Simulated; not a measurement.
# RbRuF6: the g tensor from first principles

What g values does RbRuF6 have, along which axes, and how far do they hang on the level of theory?

Calculated with an electronic-structure code; DFT, PBE+U, plane-wave PAW, PAW set soft_2, collinear spin, scalar-relativistic.

### 1. Set-up

It takes space group R-3m (No. 166, trigonal). Conventional cell: a = 7.684 Å, b = 7.684 Å, c = 7.551 Å, α = 90.00°, β = 90.00°, γ = 120.00°. Nearest to Ru lie 6 F at 1.87 Å. Nearest to Rb lie 12 F at 2.93 to 3.07 Å. F has 1 Ru at 1.87 Å and 2 Rb at 2.93 to 3.07 Å nearest. Farther neighbours and most contacts between anions are not listed.

Coordinates:

```cif
data_structure
_symmetry_space_group_name_H-M 'P 1'
_symmetry_Int_Tables_number 1
_cell_length_a 5.1008
_cell_length_b 5.1008
_cell_length_c 5.1008
_cell_angle_alpha 97.743
_cell_angle_beta 97.743
_cell_angle_gamma 97.743
_cell_volume 128.71
loop_
_atom_site_label
_atom_site_type_symbol
_atom_site_fract_x
_atom_site_fract_y
_atom_site_fract_z
_atom_site_occupancy
Ru1 Ru 0.00000 0.00000 0.00000 1
Rb2 Rb 0.50000 0.50000 0.50000 1
F3 F 0.91880 0.25993 0.25993 1
F4 F 0.08120 0.74007 0.74007 1
F5 F 0.74007 0.74007 0.08120 1
F6 F 0.74007 0.08120 0.74007 1
F7 F 0.25993 0.91880 0.25993 1
F8 F 0.25993 0.25993 0.91880 1
```

The structure is a relaxed one from the Materials Project, so its cell can be off by a few per cent.

The primitive cell that is run holds one Ru ion, whose images are parallel to it.

### 2. The main run

One collinear run gives the spin density, also at the nuclei; a second pass then couples the two spin channels by spin-orbit coupling for several directions of the moment, which gives orbital moments and direction energies. U = 3 eV on Ru is meant to offset the tendency of semilocal functionals to spread the spin.

The input, input.yaml:

```yaml
crystal:
  lattice:
    - [3.8420840891, 2.2182282831, 2.5170776202]
    - [-3.8420840891, 2.2182282831, 2.5170776202]
    - [0.0, -4.4364565662, 2.5170776202]
  atoms:
    - { symbol: Ru, position: [0.0, 0.0, 0.0], spin: 3.0 }
    - { symbol: Rb, position: [0.5, 0.5, 0.5] }
    - { symbol: F, position: [0.91879685, 0.25992526, 0.25992526] }
    - { symbol: F, position: [0.08120315, 0.74007474, 0.74007474] }
    - { symbol: F, position: [0.74007474, 0.74007474, 0.08120315] }
    - { symbol: F, position: [0.74007474, 0.08120315, 0.74007474] }
    - { symbol: F, position: [0.25992526, 0.91879685, 0.25992526] }
    - { symbol: F, position: [0.25992526, 0.25992526, 0.91879685] }
magnetization:
  spin_polarized: true
kpoints:
  mp_grid: { grid: [4, 4, 4] }
scf:
  lower_state_search: "off"
  occupations: { method: fermi_dirac, width: 0.01 }
hamiltonian:
  xc: pbe
  hubbard: [{ species: Ru, l: d, u_eff: 3 }]
output:
  efg:
    contact_densities: true
    quadrupole_moments_barn: { Ru: 0.079, Rb: 0.1335 }
  forces: true
  eigenstates:
    nscf_kmesh: { grid: [4, 4, 4] }
    top_band: c65
    magnetocrystalline_anisotropy:
      directions:
# [... lines on directions and stored grids left out ...]
```

Started as:

```console
$ dft run input.yaml --threads 2 --pin off --max-ram 5120MiB --backend cpu --events-out ev --progress --plain --runs-dir out
```

Numbers of over 12 decimals in the logs are rounded to 6 here.

The program printed:

```text
[...]
Rb, Ru: output.efg is read without spin–orbit coupling, which moves field gradients at and beside such atoms by some per cent and up to a factor of two; PAW files take it under magnetization.noncollinear and magnetization.spin_orbit
Engine: dft, aarch64-unknown-linux-gnu
Pseudopotentials: kind: paw
Pseudopotential: Ru, paw, valence charge 16, recommended cutoff 420 eV (normal), Ru.paw
Pseudopotential: Rb, paw, valence charge 9, recommended cutoff 420 eV (normal), Rb.paw
Pseudopotential: F, paw, valence charge 7, recommended cutoff 420 eV (normal), F.paw
Functional definition: PBE
  parameter kappa = 0.804
  parameter beta = 0.066725
  exchange = pbe_x(kappa = kappa, mu = beta*pi^2/3)
  correlation = pbe_c(beta = beta)
Crystal: 8 atoms, lattice volume = 128.713 Å³
Basis set: ecut = 420 eV, 2505 PW (Γ), exchange–correlation on 72×72×72 points (8 copies of the dense FFT grid, shifted against one another)
Bands: 43, of which v1, the nominal top of the filled ones, is band 34 counted from 1 (33 counted from 0)
Symmetry: 12 space group operations
Space group: R-3m (ITA 166), of the structure as read, at distance tolerance 5.0e-5 Å
Magnetic group: BNS 166.97 (UNI 1327), of the structure as read, at distance tolerance 5.0e-5 Å
k-points: 13 of 64
Non-local potential: Ru, projectors of the file, l = 0: 3, l = 1: 2, l = 2: 2, l = 3: 1
Non-local potential: Rb, projectors of the file, l = 0: 3, l = 1: 2, l = 2: 2
Non-local potential: F, projectors of the file, l = 0: 2, l = 1: 2, l = 2: 1
PAW form: soft (Blöchl's): semilocal exchange-correlation on the pseudo side does not see the compensation charge
PAW one-centre angular grid: Ru, 590 points (default); XC on 64 Gauss nodes
PAW one-centre angular grid: Rb, 110 points (default); XC on 64 Gauss nodes
PAW one-centre angular grid: F, 110 points (default); XC on 64 Gauss nodes
Initial density: superposition of atomic densities (chi_scale 0.1, normalization cell, long waves kept (reshape's long-wave potential 0.01 eV rms))
Starting moments: Σ|m| = 3 μB on 1 of 8 sites
Initial wavefunctions: pseudopotential atomic-orbital guess
Functional: x = pbe(κ = 0.804, μ = 0.219515), c = pbe(β = 0.066725)
SCF iter   1: F=—  HF=-13995.731207 eV  |F-HF|=—  |Δ(HF+E_count)|=         —  Δρ=4.50e-2 (↑4.50e-2 ↓3.78e-2)  dr2=6.15e0  dr2_m=4.51e-1  M=3.000 μB ∫|m|=3.239 μB  β_m=0.30  ethr=3.10e-3  ⟨swp⟩=6.7  Hψ=4553  notcnv=0
preconditioner: auto → Resta (q_TF=auto, 2.447 Å⁻¹)  ε∞=4.1  [insulator: Δε(μ)=1.470 eV  Ē_g=14.116 eV  σ=0.010 eV  W_gap=1.00  n_scr=24 (ndim 8)  ℏωp=24.7 eV  f_vac=0.111  D(μ)=0.00/eV (n_scr^D=0)  ε∞_Penn≈4.1]
spin=Collinear: Resta preconditioning applied to the charge; magnetization (m = ρ↑ − ρ↓) channel mixes plain (no charge-response kernel on spin).
SCF iter   2: F=—  HF=-13994.962770 eV  |F-HF|=—  |Δ(HF+E_count)|=   7.68e-1  Δρ=2.92e-2 (↑2.92e-2 ↓1.97e-2)  dr2=2.97e0  dr2_m=2.49e-1  M=3.000 μB ∫|m|=3.205 μB  β_m=0.30  ethr=3.10e-3  ⟨swp⟩=3.4  Hψ=2244  notcnv=0  defer=105
Mixer restart at iter 2: flushing history
spin-set hold released at iteration 2 (the charge has settled, or the pull on large starting moments outlasts its swing): the magnetisation degrees of freedom join the quasi-Newton model from the next iteration; the mixer history was flushed
SCF iter   3: F=—  HF=-13994.727757 eV  |F-HF|=—  |Δ(HF+E_count)|=   2.35e-1  Δρ=2.14e-2 (↑2.14e-2 ↓1.40e-2)  dr2=1.77e0  dr2_m=1.38e-1  M=3.000 μB ∫|m|=3.174 μB  β_m=0.65  ethr=3.10e-3  ⟨swp⟩=2.5  Hψ=1166  notcnv=0  defer=105
SCF iter   4: F=—  HF=-13994.315209 eV  |F-HF|=—  |Δ(HF+E_count)|=   4.13e-1  Δρ=1.00e-2 (↑3.97e-3 ↓1.00e-2)  dr2=2.62e-1  dr2_m=1.81e-2  M=3.000 μB ∫|m|=3.103 μB  β_m=0.68  ethr=2.65e-3  ⟨swp⟩=4.2  Hψ=2095  notcnv=0  defer=105
SCF iter   5: F=—  HF=-13994.287218 eV  |F-HF|=—  |Δ(HF+E_count)|=   2.80e-2  Δρ=4.79e-3 (↑4.79e-3 ↓2.75e-3)  dr2=8.03e-2  dr2_m=2.53e-3  M=3.000 μB ∫|m|=3.097 μB  β_m=0.73  ethr=3.90e-4  ⟨swp⟩=2.1  Hψ=2081  notcnv=0  defer=112
SCF iter   6: F=—  HF=-13994.276969 eV  |F-HF|=—  |Δ(HF+E_count)|=   1.02e-2  Δρ=2.37e-3 (↑2.37e-3 ↓1.56e-3)  dr2=1.76e-2  dr2_m=4.16e-4  M=3.000 μB ∫|m|=3.091 μB  β_m=0.73  ethr=1.20e-4  ⟨swp⟩=2.2  Hψ=1166  notcnv=0  defer=112
SCF iter   7: F=—  HF=-13994.273258 eV  |F-HF|=—  |Δ(HF+E_count)|=   3.71e-3  Δρ=4.18e-4 (↑4.18e-4 ↓3.04e-4)  dr2=1.12e-3  dr2_m=1.33e-5  M=3.000 μB ∫|m|=3.088 μB  β_m=0.86  ethr=2.62e-5  ⟨swp⟩=2.6  Hψ=2165  notcnv=0  defer=112
SCF iter   8: F=—  HF=-13994.273229 eV  |F-HF|=—  |Δ(HF+E_count)|=   2.90e-5  Δρ=7.89e-5 (↑7.33e-5 ↓7.89e-5)  dr2=5.08e-5  dr2_m=4.73e-7  M=3.000 μB ∫|m|=3.087 μB  β_m=0.93  ethr=1.68e-6  ⟨swp⟩=2.3  Hψ=1804  notcnv=0  defer=112
SCF iter   9: F=—  HF=-13994.273262 eV  |F-HF|=—  |Δ(HF+E_count)|=   3.30e-5  Δρ=5.17e-5 (↑1.62e-5 ↓5.17e-5)  dr2=7.26e-6  dr2_m=5.89e-7  M=3.000 μB ∫|m|=3.087 μB  β_m=0.97  ethr=7.58e-8  ⟨swp⟩=2.0  Hψ=1733  notcnv=0  defer=112
SCF iter  10: F=-13994.273264 eV  HF=-13994.273264 eV  |F-HF|=1.75e-8  |Δ(HF+E_count)|=   1.58e-6  Δρ=4.93e-6 (↑4.93e-6 ↓3.64e-6)  dr2=9.78e-8  dr2_m=2.11e-9  M=3.000 μB ∫|m|=3.087 μB  ethr=1.49e-10  ⟨swp⟩=15.8  Hψ=9393  notcnv=0
SCF 1 converged in 10 iterations: F = -13994.273264 eV  dr2 = 9.78e-8
  greatest PAW one-centre occupation: 0.999 electrons in one spin orbital (limit 2), on the Ru atom at site 0 (counted from 0), in its partial waves of l = 0
NSCF: frozen V_eff on 13 k-points
Magnetocrystalline anisotropy: 0 of 13 k-points coupled
Magnetocrystalline anisotropy: 13 of 13 k-points coupled
SCF converged after 10 iterations
Magnetization: 3.0000 μB (35.0000 up, 32.0000 down)
Absolute magnetization: 3.0944 μB (∫|ρ↑−ρ↓|, with the PAW one-centre terms)
Spin contamination: 0.0081 ħ² per cell (⟨S²⟩ above its minimum at these occupations)
Per-site moments (μB) at R_I (Å): [(1.594914, 0.772757), (0.00200746, 1.207442), (0.116147, 0.772757), (0.116147, 0.772757), (0.116147, 0.772757), (0.116147, 0.772757), (0.116147, 0.772757), (0.116147, 0.772757)]
Free energy (F): -13994.273264 eV
Harris-Foulkes:  -13994.273264 eV  (|F-HF|=1.75e-8)
Internal energy: -13994.273264 eV  (E = F + TS)
E sigma→0 (E₀):  -13994.273264 eV
Fermi energy:    2.804573 eV
[...]
--- Forces (eV/Å), atoms counted from 1 ---
  atom   1  Ru     0.00000000     0.00000000    -0.00000000
  atom   2  Rb     0.00000000     0.00000000    -0.00000000
  atom   3  F     -0.16496717    -0.09524384     0.14645125
  atom   4  F      0.16496717     0.09524384    -0.14645125
  atom   5  F      0.00000000    -0.19048768    -0.14645125
  atom   6  F     -0.16496717     0.09524384    -0.14645125
  atom   7  F      0.16496717    -0.09524384     0.14645125
  atom   8  F     -0.00000000     0.19048768     0.14645125
  max |Σ_I F_I| component: 5.55e-17 eV/Å
--- PAW observables at the nuclei: V_zz in 10²¹ V/m², potentials from the cell's mean, atoms counted from 1 ---
  atom   1  Ru V_zz =    -0.488425   η = 0.0000   by run symmetry: allowed   C_q = -0.9330 MHz
            electrostatic potential = -6780.853868 V   contact ρ = 719501.402504 e/Å³   contact ρ_s (e/Å³): all electrons -5.503492, valence +6.668853
[...]
atom   4  F  V_zz =   +13.845886   η = 0.0800   by run symmetry: allowed
            electrostatic potential = -734.998599 V   contact ρ = 3128.936237 e/Å³   contact ρ_s (e/Å³): all electrons +0.108007, valence +0.313672
  atom   5  F  V_zz =   +13.845886   η = 0.0800   by run symmetry: allowed
            electrostatic potential = -734.998599 V   contact ρ = 3128.936237 e/Å³   contact ρ_s (e/Å³): all electrons +0.108007, valence +0.313672
  atom   6  F  V_zz =   +13.845886   η = 0.0800   by run symmetry: allowed
            electrostatic potential = -734.998599 V   contact ρ = 3128.936237 e/Å³   contact ρ_s (e/Å³): all electrons +0.108007, valence +0.313672
  atom   7  F  V_zz =   +13.845886   η = 0.0800   by run symmetry: allowed
            electrostatic potential = -734.998599 V   contact ρ = 3128.936237 e/Å³   contact ρ_s (e/Å³): all electrons +0.108007, valence +0.313672
  atom   8  F  V_zz =   +13.845886   η = 0.0800   by run symmetry: allowed
            electrostatic potential = -734.998599 V   contact ρ = 3128.936237 e/Å³   contact ρ_s (e/Å³): all electrons +0.108007, valence +0.313672
--- Band table (eV; the first three rows and the last of 26) ---
[...]
Occupation matrices written to <dir>
```

Run time: 1.8 min. Hardware: 2 threads of Arm Neoverse N1, shared host; peak memory 0.59 GiB; 3.5 min of CPU time.

The cell carries 3.00 μB, S = 3/2 on each ion. Ru (atom 1) has 6 F at 1.87 Å round it and 1.59 μB in its sphere.

From the anisotropy table, summed over the spheres:

| direction | energy (meV) | orbital moment (μB) | on atom 1 (μB) |
| --- | --- | --- | --- |
| [1 0 0] | 0.0000 | -0.0029 | -0.0296 |
| [0 1 0] | 0.0000 | -0.0029 | -0.0296 |
| [0 0 1] | 0.4467 | 0.0000 | -0.0271 |
| [1 1 0] | 0.0000 | -0.0029 | -0.0296 |
| [1 0 1] | 0.2225 | -0.0014 | -0.0282 |
| [0 1 1] | 0.2221 | -0.0014 | -0.0281 |
| [1 1 1] | 0.1486 | -0.0019 | -0.0288 |

With g(n) = 2.0023 + L(n)/S, L and S summed over the cell's ions (S = 3/2), fitted to a symmetric tensor and averaged over the point group, the principal values are:

| g | axis x | axis y | axis z |
| --- | --- | --- | --- |
| 2.0004 | 1.00 | 0.00 | 0.00 |
| 2.0004 | 0.00 | 1.00 | 0.00 |
| 2.0023 | 0.00 | 0.00 | 1.00 |

The direction energies per ion, fitted to a tensor and divided by S(S − 1/2), give D = +2.4 cm⁻¹ (+72 GHz).

Contact couplings, A_iso = (4μ₀/3h) μB g_N μN ρ_s(0)/2S, with the ion's S:

| atom | nucleus | atoms with this value | A_iso (MHz) |
| --- | --- | --- | --- |
| 1 | ⁹⁹Ru | 1 | 55.6 |
| 3 | ¹⁹F | 6 | 22.4 |
| 2 | ⁸⁷Rb | 1 | 6.1 |

The ion's own value rests on core polarisation and comes out too small in this program at this level.

### 3. Cost against result

No level is known beforehand to be right for these quantities, so the functional, U and numerical settings are varied. All functionals run on PAW datasets made for PBE.

Times are on 2 threads of Arm Neoverse N1, shared host.

| run | mesh | time | moment (μB) | g₁ | g₂ | g₃ | D (MHz) | A_iso ⁹⁹Ru (MHz) | A_iso ¹⁹F (MHz) |
| --- | --- | --- | --- | --- | --- | --- | --- | --- | --- |
| PBE+U Ru 3 eV | 4×4×4 | 1.8 min | 3.00 | 2.0004 | 2.0004 | 2.0023 | 72004 | 55.6 | 22.4 |
| PBE | 4×4×4 | 1.7 min | 3.00 | 1.9936 | 1.9936 | 1.9954 | 71863 | 54.8 | 23.3 |
| PBE+U Ru 1.5 eV | 4×4×4 | 1.8 min | 3.00 | 1.9968 | 1.9968 | 1.9987 | 71770 | 55.2 | 22.9 |
| PBE+U Ru 3 eV, smearing 0.05 eV | 4×4×4 | 1.8 min | 3.00 | 2.0004 | 2.0004 | 2.0023 | 72005 | 55.6 | 22.4 |
| PBEsol+U Ru 3 eV | 4×4×4 | 1.8 min | 3.00 | 1.9994 | 1.9994 | 2.0014 | 74430 | 49.5 | 14.2 |

### 4. Results

```json
{
  "spin": "S = 3/2 on Ru, 6 F at 1.87 Å",
  "g": "⊥ 2.0004, ∥ 2.0023",
  "D": "+2.4 cm⁻¹ (+72 GHz)",
  "A_iso on Ru, atom 1": "55.6 MHz (⁹⁹Ru)",
  "A_iso on F, atom 3": "22.4 MHz (¹⁹F)",
  "A_iso on Rb, atom 2": "6.1 MHz (⁸⁷Rb)"
}
```

As a paramagnet of local spins, RbRuF6 has S = 3/2 on each ion and g = ⊥ 2.0004, ∥ 2.0023, with D = +2.4 cm⁻¹ (+72 GHz) (PBE+U Ru 3 eV); the run puts the contact coupling on Ru at 56 MHz. D > 0: the spin prefers the plane across the main axis. The mean g shift is -0.008 at U = 0 eV, -0.005 at U = 1.5 eV and -0.001 at U = 3 eV. The run with smearing 0.05 eV moves g by less than 0.0001. Over the levels the principal g values move by up to 0.0069. Over the levels whose D holds up it spans +2.39 cm⁻¹ (+71.8 GHz) to +2.48 cm⁻¹ (+74.4 GHz). Orbital moments are counted in the atomic spheres alone. The contact coupling of a d ion comes from core polarisation, which the runs underestimate, at times by more than half, by the functional and perhaps by the program's treatment of the core; the orbital part of the hyperfine coupling isn't included. The parallel pattern is a device, not a claim about the crystal's order. In it the couplings also hold the fields sent by neighbouring ions, which cancel in part in other patterns, so they aren't those of a dilute ion. In a concentrated magnet the direction energies also hold anisotropic exchange.

[Logs are printed without paths, hosts, clocks, repeated set-up lines and the standing remarks that a program may print on its own settings, such as how far it seeks lower states.]

[Hosts, paths, dates, database ids (printed as entryN), source tags and the programs' standing remarks are cut or masked in the printed files.]

[A later check with an all-electron program, on Mn²⁺ in one crystal, gave about the same coupling, so for Mn the shortfall against experiment is probably not the program's treatment of the core; other ions were not checked so.]
